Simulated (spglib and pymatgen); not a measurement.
Space group P6₃/mmc (No. 194); a = 4.2811 Å, b = 4.2811 Å, c = 17.1274 Å, α = 90.00°, β = 90.00°, γ = 120.00°

```csv
atom,site,symmetry,x,y,z
Eu,2a,-3m.,0.0000,0.0000,0.0000
Eu,2b,-6m2,0.0000,0.0000,0.2500
Zn,4f,3m.,0.3333,0.6667,0.1253
Ge,4f,3m.,0.6667,0.3333,0.1240
```

All Zn atoms are moved by 0.15 Å along [110], the rest is kept.

Q: Which space group has the crystal after this change?

A: Orthorhombic, point group mm2 (order 4, from 24), Pearson symbol oS24. (No energy is implied.) Sites in one of the equivalent settings:

Space group Ama2 (No. 40); a = 17.127 Å, b = 7.415 Å, c = 4.281 Å, α = 90.00°, β = 90.00°, γ = 90.00°

```
atom  site  symmetry       x       y       z
----  ----  --------  ------  ------  ------
Eu      4a       ..2  0.0000  0.0000  0.0000
Eu      4b       m..  0.2500  0.0000  0.0000
Zn      8c         1  0.1253  0.3333  0.0350
Ge      8c         1  0.1240  0.1667  0.5000
```

Coordinates from mp-1103084 of the Materials Project (computed, not measured). By spglib and pymatgen, symprec 0.01 Å.
